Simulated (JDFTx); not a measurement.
SrTl(100) slab cut from bulk SrTl (space group Pm-3m, indices of the conventional cell, lattice of the Materials Project entry mp-2434, not re-optimised): 3 atoms in 3 planes, a 1x1 cell of 16.51 Å² (|a| = 4.063, |b| = 4.063 Å), 4.2 Å between the outermost planes, Tl outermost, slab composition SrTl2, cell height 20.1 Å, 6×6×1 k mesh, Fermi smearing 0.01 Ha, no spin polarisation. Whether this polymorph is the ambient one wasn't checked.

Profiles through the double layer of this slab, charged, in linear PCM (GLSSA13), water, 1 M KCl; PBE, GBRV ultrasoft potentials, plane waves to 20/100 Ha, a modified build of JDFTx. z is the height above the outermost atoms, φ the plane-averaged electrostatic potential energy of an electron (zero in the bulk liquid), ρ_b the bound charge of solvent and ions, s the cavity shape function (0 in the solid, 1 in the liquid).

```json
[
 {"z (Å)": "1.02", "n (e/Å³)": "0.0821", "s": "0.00", "φ (eV)": "-1.398", "ρ_b (10⁻³ e/Å³)": "-1.25"},
 {"z (Å)": "1.47", "n (e/Å³)": "0.0223", "s": "0.02", "φ (eV)": "-0.663", "ρ_b (10⁻³ e/Å³)": "-4.53"},
 {"z (Å)": "1.92", "n (e/Å³)": "0.0064", "s": "0.19", "φ (eV)": "-0.121", "ρ_b (10⁻³ e/Å³)": "-5.93"},
 {"z (Å)": "2.36", "n (e/Å³)": "0.0020", "s": "0.66", "φ (eV)": "-0.035", "ρ_b (10⁻³ e/Å³)": "-0.12"},
 {"z (Å)": "2.81", "n (e/Å³)": "0.0007", "s": "0.98", "φ (eV)": "-0.029", "ρ_b (10⁻³ e/Å³)": "0.67"},
 {"z (Å)": "3.26", "n (e/Å³)": "0.0002", "s": "1.00", "φ (eV)": "-0.025", "ρ_b (10⁻³ e/Å³)": "0.25"},
 {"z (Å)": "3.70", "n (e/Å³)": "0.0001", "s": "1.00", "φ (eV)": "-0.021", "ρ_b (10⁻³ e/Å³)": "0.08"},
 {"z (Å)": "4.15", "n (e/Å³)": "0.0000", "s": "1.00", "φ (eV)": "-0.018", "ρ_b (10⁻³ e/Å³)": "0.02"},
 {"z (Å)": "4.60", "n (e/Å³)": "0.0000", "s": "1.00", "φ (eV)": "-0.016", "ρ_b (10⁻³ e/Å³)": "0.00"},
 {"z (Å)": "5.04", "n (e/Å³)": "0.0000", "s": "1.00", "φ (eV)": "-0.014", "ρ_b (10⁻³ e/Å³)": "0.00"},
 {"z (Å)": "5.49", "n (e/Å³)": "0.0000", "s": "1.00", "φ (eV)": "-0.012", "ρ_b (10⁻³ e/Å³)": "-0.01"},
 {"z (Å)": "5.94", "n (e/Å³)": "0.0000", "s": "1.00", "φ (eV)": "-0.010", "ρ_b (10⁻³ e/Å³)": "-0.01"},
 {"z (Å)": "6.38", "n (e/Å³)": "0.0000", "s": "1.00", "φ (eV)": "-0.009", "ρ_b (10⁻³ e/Å³)": "-0.01"},
 {"z (Å)": "6.83", "n (e/Å³)": "0.0000", "s": "1.00", "φ (eV)": "-0.008", "ρ_b (10⁻³ e/Å³)": "0.00"},
 {"z (Å)": "7.28", "n (e/Å³)": "0.0000", "s": "1.00", "φ (eV)": "-0.007", "ρ_b (10⁻³ e/Å³)": "0.00"},
 {"z (Å)": "7.72", "n (e/Å³)": "0.0000", "s": "1.00", "φ (eV)": "-0.006", "ρ_b (10⁻³ e/Å³)": "0.00"}
]
```

Problem. Is the electrode positively or negatively charged, and roughly by how much?

Solution. Positively: σ = 8.0 μC/cm² per face. The liquid's bound charge is of the opposite sign overall, and far from the surface φ decays with the screening length (3.0 Å).
